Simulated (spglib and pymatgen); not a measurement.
## GdTlPd in P-62m

Space group P-62m (No. 189); a = b = 7.810 Å, c = 3.859 Å, α = β = 90.00°, γ = 120.00°

```
atom  site  symmetry       x       y       z
----  ----  --------  ------  ------  ------
Gd      3g       m2m  0.4036  0.4036  0.5000
Tl      3f       m2m  0.0000  0.2644  0.0000
Pd      2c      -6..  0.3333  0.6667  0.0000
Pd      1b      -62m  0.0000  0.0000  0.5000
```

In the conventional cell, repeated periodically, the Gd atom at (0.4036, 0.4036, 0.5000) of the first cell is replaced by Sc; no atom relaxes.

Problem. Which space group has the crystal after this change?

Solution. Orthorhombic, point group mm2 (order 4, from 12), Pearson symbol oS18. (No energy is implied.) Sites in one of the equivalent settings:

Space group Amm2 (No. 38); a = 3.8593 Å, b = 13.5276 Å, c = 7.8102 Å, α = β = γ = 90.00°

```
atom  site  symmetry       x       y       z
----  ----  --------  ------  ------  ------
Gd      4e       m..  0.5000  0.2982  0.2982
Sc      2b       mm2  0.5000  0.5000  0.9036
Tl      4d       m..  0.0000  0.1322  0.1322
Tl      2a       mm2  0.0000  0.0000  0.7356
Pd      4d       m..  0.0000  0.3333  0.0000
Pd      2b       mm2  0.5000  0.5000  0.5000
```

Coordinates from mp-30692 of the Materials Project (computed, not measured). Worked out with spglib and pymatgen to 0.01 Å.
